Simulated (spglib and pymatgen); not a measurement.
Space group C2/m (No. 12); a = 9.1771 Å, b = 5.2854 Å, c = 6.2852 Å, α = γ = 90.00°, β = 95.69°

| atom | site | symmetry | x | y | z |
|---|---|---|---|---|---|
| Na | 2a | 2/m | 0.0000 | 0.0000 | 0.0000 |
| Na | 2c | 2/m | 0.5000 | 0.5000 | 0.5000 |
| Na | 4i | m | 0.3262 | 0.0000 | 0.2287 |
| C | 4i | m | 0.1697 | 0.5000 | 0.2452 |
| O | 8j | 1 | 0.1011 | 0.2866 | 0.2604 |
| O | 4i | m | 0.1925 | 0.0000 | 0.7883 |

Do the factor-group analysis of the Γ-point phonons.

Point group 2/m, 12 atoms in the primitive cell, 36 modes. Γ = 9Ag + 6Bg + 8Au + 13Bu. Acoustic: Au + 2Bu. IR active: 7Au + 11Bu. Raman active: 9Ag + 6Bg. Silent: none. (Labels as in phonopy's character tables, standard setting.)

Coordinates from mp-1101899 of the Materials Project (computed, not measured). By spglib and pymatgen, symprec 0.01 Å.
